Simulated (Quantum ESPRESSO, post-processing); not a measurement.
# Al2Se2, 1 layer: a series in biaxial strain, part 2 of 2

What law, if any, do the results for Al2Se2, 1 layer follow against biaxial strain?

Quantum ESPRESSO 7.5; plane-wave DFT, PBE, GBRV ultrasoft pseudopotentials.

So far. Step 6 (Band structure, -4 %): Along this path the valence top lies between K and Γ and the conduction bottom at K. Step 7 (Relaxation with pw.x, -3 %): The relaxation lowers the energy by 6 meV an atom.

### Step 9. Relaxation with pw.x, 3 % (continued)

The steps of the relaxation:

| step | energy less that of the first step (eV) | largest force (eV/Å) |
| --- | --- | --- |
| 1 | 0.0000 | 0.3586 |
| 2 | -0.0079 | 0.2630 |
| 3 | -0.0123 | 0.1739 |
| 4 | -0.0148 | 0.1165 |
| 5 | -0.0157 | 0.1350 |
| 6 | -0.0169 | 0.1261 |
| 7 | -0.0183 | 0.0795 |
| 8 | -0.0188 | 0.0121 |
| 9 | -0.0189 | 0.0042 |

The atoms that moved most (Å):

```csv
atom,dx,dy,dz,length
Se1,0.000,0.000,0.055,0.055
Se4,0.000,0.000,-0.055,0.055
```

Final coordinates:

```xyz
4
Lattice="3.8888 0.0000 0.0000 -1.9444 3.3678 0.0000 0.0000 0.0000 19.5404" Properties=species:S:1:pos:R:3
Se    0.0000    2.2452    7.3676
Al    0.0000    0.0000    8.4806
Al    0.0000    0.0000   11.0598
Se    0.0000    2.2452   12.1728
```

The relaxation lowers the energy by 5 meV an atom.

Numbers from this step:

```
free energy  : -1371.8179 eV
Fermi energy : -0.9195 eV
```

### Step 10. SCF with pw.x, 3 %

Input file m7.scf.in:

```
&control
  prefix = 'm7.scf'
  outdir = './out'
  pseudo_dir = './pseudo'
  calculation = 'scf'
  tprnfor = .true.
/
&system
  ibrav = 0
  nat = 4
  ntyp = 2
  ecutwfc = 40
  ecutrho = 200
  occupations = 'smearing'
  smearing = 'fd'
  degauss = 0.002
  nbnd = 13
/
&electrons
  conv_thr = 1e-09
  mixing_beta = 0.4
  electron_maxstep = 120
  mixing_mode = 'plain'
/
ATOMIC_SPECIES
  Se  78.9710  se_pbe_v1.uspp.F.UPF
  Al  26.9815  al_pbe_v1.uspp.F.UPF
CELL_PARAMETERS angstrom
  3.88882071785000 0.00000000000000 0.00000000000000
  -1.94441035841000 3.36781753177000 0.00000000000000
  0.00000000000000 0.00000000000000 19.54041475200000
ATOMIC_POSITIONS crystal
  Se  0.333333333300 0.666666666700 0.377045602400
  Al  0.000000000000 0.000000000000 0.434004382800
  Al  0.000000000000 0.000000000000 0.565995617200
  Se  0.333333333300 0.666666666700 0.622954397600
K_POINTS automatic
  12 12 1 0 0 0
```

On the command line:

```bash
> OMP_NUM_THREADS=1 mpirun -n 4 pw.x -nk 4 -in m7.scf.in > m7.scf.out
```

Wall time 14 s (4 MPI ranks of Arm Neoverse V1, shared host); peak memory 0.44 GiB.

This step gave:

```
free energy                          : -1371.8163 eV
Fermi energy                         : -0.9194 eV
valence top, on the run's zero       : -1.835 eV
conduction bottom, on the run's zero : 0.01445 eV
gap by band count                    : 1.849 eV
```

### Step 11. Relaxing the ions, 4 %

Input file m8.relax.in:

```
&control
  prefix = 'm8.relax'
  outdir = './out'
  pseudo_dir = './pseudo'
  nstep = 40
  forc_conv_thr = 0.0003
  calculation = 'relax'
  tstress = .true.
/
&system
  ibrav = 0
  nat = 4
  ntyp = 2
  ecutwfc = 50
  ecutrho = 250
  occupations = 'smearing'
  smearing = 'fd'
  degauss = 0.002
/
&electrons
  conv_thr = 1e-09
  mixing_beta = 0.4
  electron_maxstep = 120
  mixing_mode = 'plain'
/
&ions
/
ATOMIC_SPECIES
  Se  78.9710  se_pbe_v1.uspp.F.UPF
  Al  26.9815  al_pbe_v1.uspp.F.UPF
CELL_PARAMETERS angstrom
  3.92657625880000 0.00000000000000 0.00000000000000
  -1.96328812888000 3.40051478936000 0.00000000000000
  0.00000000000000 0.00000000000000 19.54041475200000
ATOMIC_POSITIONS crystal
  Se  0.333333333300 0.666666666700 0.374237673200
  Al  0.000000000000 0.000000000000 0.433912124600
  Al  0.000000000000 0.000000000000 0.566087875400
  Se  0.333333333300 0.666666666700 0.625762326800
K_POINTS automatic
  12 12 1 0 0 0
```

On the command line:

```bash
> OMP_NUM_THREADS=1 mpirun -n 4 pw.x -nk 4 -in m8.relax.in > m8.relax.out
```

The job ended after 2.6 min (4 MPI ranks; peak memory 0.85 GiB; 10 min of CPU time).

Relaxation path:

| step | energy less that of the first step (eV) | largest force (eV/Å) |
| --- | --- | --- |
| 1 | 0.0000 | 0.4590 |
| 2 | -0.0130 | 0.3416 |
| 3 | -0.0205 | 0.2321 |
| 4 | -0.0250 | 0.1511 |
| 5 | -0.0267 | 0.1749 |
| 6 | -0.0286 | 0.1653 |
| 7 | -0.0312 | 0.1107 |
| 8 | -0.0322 | 0.0151 |
| 9 | -0.0323 | 0.0062 |

The atoms that moved most (Å):

| atom | dx | dy | dz | length |
| --- | --- | --- | --- | --- |
| Se4 | 0.000 | 0.000 | -0.073 | 0.073 |
| Se1 | 0.000 | 0.000 | 0.073 | 0.073 |

The relaxation lowers the energy by 8 meV an atom.

Read from the output:

* free energy: -1371.7749 eV
* Fermi energy: -0.9188 eV

### Step 12. SCF with pw.x, 4 %

Input file m8.scf.in:

```
&control
  prefix = 'm8.scf'
  outdir = './out'
  pseudo_dir = './pseudo'
  calculation = 'scf'
  tprnfor = .true.
/
&system
  ibrav = 0
  nat = 4
  ntyp = 2
  ecutwfc = 40
  ecutrho = 200
  occupations = 'smearing'
  smearing = 'fd'
  degauss = 0.002
  nbnd = 13
/
&electrons
  conv_thr = 1e-09
  mixing_beta = 0.4
  electron_maxstep = 120
  mixing_mode = 'plain'
/
ATOMIC_SPECIES
  Se  78.9710  se_pbe_v1.uspp.F.UPF
  Al  26.9815  al_pbe_v1.uspp.F.UPF
CELL_PARAMETERS angstrom
  3.92657625880000 0.00000000000000 0.00000000000000
  -1.96328812888000 3.40051478936000 0.00000000000000
  0.00000000000000 0.00000000000000 19.54041475200000
ATOMIC_POSITIONS crystal
  Se  0.333333333300 0.666666666700 0.377993450600
  Al  0.000000000000 0.000000000000 0.434029997800
  Al  0.000000000000 0.000000000000 0.565970002200
  Se  0.333333333300 0.666666666700 0.622006549400
K_POINTS automatic
  12 12 1 0 0 0
```

On the command line:

```bash
> OMP_NUM_THREADS=1 mpirun -n 4 pw.x -nk 4 -in m8.scf.in > m8.scf.out
```

The job ended after 15 s (4 MPI ranks; peak memory 0.45 GiB).

Read from the output:

| Property | Result |
| --- | --- |
| free energy | -1371.7733 eV |
| Fermi energy | -0.9187 eV |
| valence top, on the run's zero | -1.859 eV |
| conduction bottom, on the run's zero | -0.06604 eV |
| gap by band count | 1.793 eV |

### Step 13. The series side by side

The series in one table, energies over the lowest:

| biaxial strain | energy (eV) | gap along the path (eV) | upper vacuum level over the valence top of the mesh (eV) | lower vacuum level over that top (eV) |
| --- | --- | --- | --- | --- |
| -4 % | 0.1204 | 2.076 | 6.025 | 6.025 |
| -3 % | 0.0662 | 2.085 | 5.979 | 5.979 |
| -2 % | 0.0288 | 2.097 | 5.932 | 5.932 |
| -1 % | 0.0070 | 2.079 | 5.886 | 5.886 |
| 0 % | 0.0000 | 2.019 | 5.843 | 5.843 |
| 1 % | 0.0067 | 1.961 | 5.796 | 5.796 |
| 2 % | 0.0264 | 1.906 | 5.751 | 5.751 |
| 3 % | 0.0581 | 1.849 | 5.708 | 5.708 |
| 4 % | 0.1011 | 1.793 | 5.67 | 5.67 |

### Step 14. Worked from the printed numbers

A parabola through the energies within ±2 % has E = 68.97 eV × ε² -0.051 eV × ε; for the curvature, over A = 12.345 Å² this is 68.97 × 1/12.345 × 16.02 = 90 N/m.

### Step 15. Summary of results

```yaml
c11_c12: 90 N/m
gap_along_the_path_at_minus_4_and_at_4: 2.08, 1.79 eV
upper_vacuum_level_over_the_valence_top_of_the_mesh_at_minus_4_and_at_4: 6.02, 5.67 eV
lower_vacuum_level_over_that_top_at_minus_4_and_at_4: 6.02, 5.67 eV
```

What this shows: The series holds 9 members; C11 + C12: 90 N/m (PBE, GBRV ultrasoft). The energy is lowest near zero strain. From -4 % to 4 % the gap along the path goes from 2.08 to 1.79 eV by way of 2.10 at -2 %. From -4 % to 4 % the upper vacuum level over the valence top of the mesh falls from 6.02 to 5.67 eV. From -4 % to 4 % the lower vacuum level over that top falls from 6.02 to 5.67 eV. Semilocal gaps are too small; the 1×1 cell can't ripple over many cells under compression as a free sheet would. No spin-orbit coupling.

[Logs are printed without paths, hosts, clocks, repeated set-up lines and the standing remarks that a program may print on its own settings, such as how far it seeks lower states.]

[Hosts, paths, dates, database ids (printed as entryN), source tags and the programs' standing remarks are cut or masked in the printed files.]

[Maps of the electrostatic potential energy from the unnamed code leave out the sawtooth potential of an applied field or a dipole correction, so their vacuum need not be flat; planar profiles and work functions include it.]
